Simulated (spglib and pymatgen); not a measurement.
# Na₂Ge₂Se₅ structure problem

Consider the following.

```
CELL_PARAMETERS angstrom
     14.08299     0.00000     0.00000
      0.00000     6.19714     0.00000
      0.00000     0.00000    11.21003
ATOMIC_POSITIONS crystal
  Na 0.05780 0.99110 0.49420
  Na 0.94220 0.00890 0.99420
  Na 0.44220 0.49110 0.99420
  Na 0.55780 0.50890 0.49420
  Na 0.46240 0.99950 0.24890
  Na 0.53760 0.00050 0.74890
  Na 0.03760 0.49950 0.74890
  Na 0.96240 0.50050 0.24890
  Ge 0.20570 0.53400 0.39360
  Ge 0.79430 0.46600 0.89360
  Ge 0.29430 0.03400 0.89360
  Ge 0.70570 0.96600 0.39360
  Ge 0.15470 0.04150 0.20130
  Ge 0.84530 0.95850 0.70130
  Ge 0.34530 0.54150 0.70130
  Ge 0.65470 0.45850 0.20130
  Se 0.33660 0.39430 0.50460
  Se 0.66340 0.60570 0.00460
  Se 0.16340 0.89430 0.00460
  Se 0.83660 0.10570 0.50460
  Se 0.28530 0.90110 0.69250
  Se 0.71470 0.09890 0.19250
  Se 0.21470 0.40110 0.19250
  Se 0.78530 0.59890 0.69250
  Se 0.24320 0.39860 0.85390
  Se 0.75680 0.60140 0.35390
  Se 0.25680 0.89860 0.35390
  Se 0.74320 0.10140 0.85390
  Se 0.50340 0.50050 0.74470
  Se 0.49660 0.49950 0.24470
  Se 0.99660 0.00050 0.24470
  Se 0.00340 0.99950 0.74470
  Se 0.06080 0.49620 0.48330
  Se 0.93920 0.50380 0.98330
  Se 0.43920 0.99620 0.98330
  Se 0.56080 0.00380 0.48330
```

Problem. Reduce this cell to its standard setting and name the space group.

Solution. Orthorhombic, point group mm2, Pearson symbol oP36; the primitive cell holds 36 atoms. Sites, in one of the equivalent choices of origin:

Space group Pna2₁ (No. 33); a = 14.083 Å, b = 6.197 Å, c = 11.210 Å, α = β = γ = 90.00°

```tsv
atom	site	symmetry	x	y	z
Na	4a	1	0.0578	0.9911	0.4942
Na	4a	1	0.0376	0.4995	0.7489
Ge	4a	1	0.2057	0.5340	0.3936
Ge	4a	1	0.1547	0.0415	0.2013
Se	4a	1	0.1634	0.8943	0.0046
Se	4a	1	0.2147	0.4011	0.1925
Se	4a	1	0.2432	0.3986	0.8539
Se	4a	1	0.4966	0.4995	0.2447
Se	4a	1	0.0608	0.4962	0.4833
```

Coordinates from mp-17964 of the Materials Project (computed, not measured). Analysis: spglib and pymatgen, 0.01 Å.
